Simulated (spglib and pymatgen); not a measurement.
# BaPr₂ZnS₅: one structure

BaPr₂ZnS₅: tetragonal, a = 7.9606 Å, b = 7.9606 Å, c = 13.7454 Å, α = 90.00°, β = 90.00°, γ = 90.00°.

### Question
Give the spacings of the planes (2 -2 3) and (3 2 -1) and the angle between them.

### Answer
d(2 -2 3) = 2.398 Å, d(3 2 -1) = 2.180 Å, angle between normals 85.3°; both lie in the zone [-4 11 10].

### Question
Compute d for (322) and (313) and their interplanar angle.

### Answer
d(322) = 2.102 Å, d(313) = 2.206 Å, angle between normals 17.8°; both lie in the zone [4 -3 -3].

### Question
Give the spacings of the planes (1 1 -1) and (3 -1 -1) and the angle between them.

### Answer
d(1 1 -1) = 5.209 Å, d(3 -1 -1) = 2.476 Å, angle between normals 61.6°; both lie in the zone [-1 -1 -2].

Coordinates from mp-16454 of the Materials Project (computed, not measured). By spglib and pymatgen, symprec 0.01 Å.
